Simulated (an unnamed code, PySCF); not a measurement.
Isomers of C2H4O2: 1 is CC(=O)O, 2 is COC=O; one conformer of each (the lowest of an xTB search), B3LYP-D3(BJ)/def2-TZVP minima.
Isomer 1 (charge 0, multiplicity 1):
```xyz
8

C     -0.96261    -0.06600     0.02080
C      0.48528     0.32611    -0.03728
O      0.91218     1.44499    -0.14636
O      1.29762    -0.75600     0.04935
H     -1.19265    -0.75204    -0.79545
H     -1.58329     0.82197    -0.05119
H     -1.16588    -0.59140     0.95487
H      2.20935    -0.42762     0.00525
```
Isomer 2 (charge 0, multiplicity 1, Z-matrix in Å and degrees):
```
O
C 1 1.3374
O 2 1.1990 1 125.87
H 2 1.0980 3 125.01 1 180.00
C 1 1.4399 2 115.72 4 180.00
H 5 1.0858 1 105.59 2 179.80
H 5 1.0891 6 110.74 1 119.39
H 5 1.0891 6 110.73 7 121.24
```

No zero-point or thermal terms.

Correlated levels freeze the cores. Rows in 6-31G*, STO-3G carry no dispersion term and start afresh at each structure (6-31G* with six Cartesian d functions). MP2/6-31G* freezes PySCF's default core.

Programs: unnamed code (Gaussian orbitals); PySCF for 6-31G* rows, STO-3G rows, the dispersion terms.

| level | electronic energy of isomer 2 less that of isomer 1 (kcal/mol) |
|---|---|
| HF/STO-3G | 7.10 |
| SVWN5/def2-TZVPP | 18.07 |
| PBE-D3(BJ)/def2-TZVPP | 16.81 |
| B3LYP/def2-TZVPP | 16.00 |
| M06-2X/6-31G* | ___ |
| MP2/6-31G* | ___ |
| SCS-MP2/cc-pVTZ | 16.12 |
| CCSD/cc-pVTZ | 16.71 |
| CCSD(T)/cc-pVDZ | 16.32 |

Task: What belongs in the gaps?

Result: 
- M06-2X/6-31G*, electronic energy of isomer 2 less that of isomer 1 (kcal/mol): 12.47
- MP2/6-31G*, electronic energy of isomer 2 less that of isomer 1 (kcal/mol): 14.04

The unnamed code is an electronic-structure program.
